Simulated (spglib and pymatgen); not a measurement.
# Zn3P2Pb3WO14: a form to analyse

An unreduced description of a crystal follows.

```
Zn3P2Pb3WO14
1.0
   -8.24636     1.80666     1.29626
  -11.51461     9.14980    -1.59229
   10.29333   -11.47485    -2.93656
O P Pb W Zn
14 2 3 1 3
Direct
  0.55289   0.23676   0.12601
  0.80913   0.94475   0.67875
  0.80913   0.79079   0.00225
  0.22095   0.46431   0.00225
  0.55289   0.75502   0.55499
  0.19918   0.89518   0.12601
  0.89447   0.24317   0.59191
  0.22095   0.85941   0.67875
  0.93134   0.19989   0.12601
  0.65333   0.18589   0.67875
  0.19918   0.45031   0.55499
  0.89447   0.40702   0.08909
  0.93134   0.41344   0.55499
  0.65333   0.70545   0.00225
  0.89447   0.11354   0.79561
  0.89447   0.53665   0.88539
  0.08245   0.73111   0.34050
  0.30048   0.32510   0.34050
  0.30048   0.91909   0.34050
  0.89447   0.32510   0.34050
  0.64347   0.82510   0.84050
  0.64347   0.07610   0.84050
  0.39647   0.57410   0.84050
```

Problem. What is the symmetry of this crystal? Give space group, standard cell and sites.

Solution. Trigonal, point group 32, Pearson symbol hP23; the primitive cell holds 23 atoms. Sites, in one of the equivalent choices of origin:

Space group P321 (No. 150); a = 8.541 Å, b = 8.541 Å, c = 5.235 Å, α = 90.00°, β = 90.00°, γ = 120.00°

```json
[
 {"atom": "Zn", "site": "3f", "symmetry": ".2.", "x": "0.7490", "y": "0.7490", "z": "0.5000"},
 {"atom": "P", "site": "2d", "symmetry": "3..", "x": "0.3333", "y": "0.6667", "z": "0.4551"},
 {"atom": "Pb", "site": "3e", "symmetry": ".2.", "x": "0.0000", "y": "0.5940", "z": "0.0000"},
 {"atom": "W", "site": "1a", "symmetry": "32.", "x": "0.0000", "y": "0.0000", "z": "0.0000"},
 {"atom": "O", "site": "6g", "symmetry": "1", "x": "0.2154", "y": "0.1261", "z": "0.2145"},
 {"atom": "O", "site": "2d", "symmetry": "3..", "x": "0.6667", "y": "0.3333", "z": "0.2514"},
 {"atom": "O", "site": "6g", "symmetry": "1", "x": "0.1961", "y": "0.4775", "z": "0.3382"}
]
```

Coordinates from mp-1190321 of the Materials Project (computed, not measured). Analysis: spglib and pymatgen, 0.01 Å.
